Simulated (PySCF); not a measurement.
Gas-phase reaction: 2 SiSe + C ⇌ CSe2 + 2 Si

Energies from PySCF, thermal terms from the rigid-rotor harmonic-oscillator model, ideal gas at 1 bar. † marks an energy on the PBE0/def2-TZVP geometry and frequencies. MP2 and CCSD(T) freeze the core. Open shells (unrestricted): C (multiplicity 3), Si (multiplicity 3); the rest are closed-shell singlets. Spin-orbit splitting is ignored; it lowers the true energy and changes the entropy of C, Si. Se: all electrons, no relativistic terms. MP2 isn't extrapolated to the basis-set limit. CCSD(T) isn't extrapolated to the basis-set limit.

PBE0/def2-SVP† gives ΔH°(298 K) = 62 kJ.

**Question.** What do CCSD(T)/def2-SVP†, MP2/def2-SVP†, HF/def2-TZVP† give?

**Answer.** CCSD(T)/def2-SVP†: 92 kJ; MP2/def2-SVP†: 53 kJ; HF/def2-TZVP†: 144 kJ. For scale, ΔH°(298 K) is 62 kJ at this level, 138 kJ at ωB97M-V/def2-TZVP†, and runs from 39 to 144 kJ over the 20 levels computed.
